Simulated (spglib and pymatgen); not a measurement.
Space group P6₃/mcm (No. 193); a = b = 7.7552 Å, c = 5.4795 Å, α = β = 90.00°, γ = 120.00°

```csv
atom,site,symmetry,x,y,z
Nb,4d,3.2,0.3333,0.6667,0.0000
Nb,6g,m2m,0.2630,0.2630,0.2500
Si,6g,m2m,0.5996,0.5996,0.2500
P,2b,-3.m,0.0000,0.0000,0.0000
```

The cell is strained by +2 % along [001]; perpendicular directions and fractional coordinates are kept.

### Question
What space group results, and how do the sites split?

### Answer
Hexagonal, point group 6/mmm (order 24, from 24), Pearson symbol hP18. Sites in one of the equivalent settings:

Space group P6₃/mcm (No. 193); a = b = 7.755 Å, c = 5.589 Å, α = β = 90.00°, γ = 120.00°

| atom | site | symmetry | x | y | z |
|---|---|---|---|---|---|
| Nb | 4d | 3.2 | 0.3333 | 0.6667 | 0.0000 |
| Nb | 6g | m2m | 0.2630 | 0.2630 | 0.2500 |
| Si | 6g | m2m | 0.5996 | 0.5996 | 0.2500 |
| P | 2b | -3.m | 0.0000 | 0.0000 | 0.0000 |

Coordinates from mp-1190041 of the Materials Project (computed, not measured). (spglib and pymatgen; tolerance 0.01 Å.)
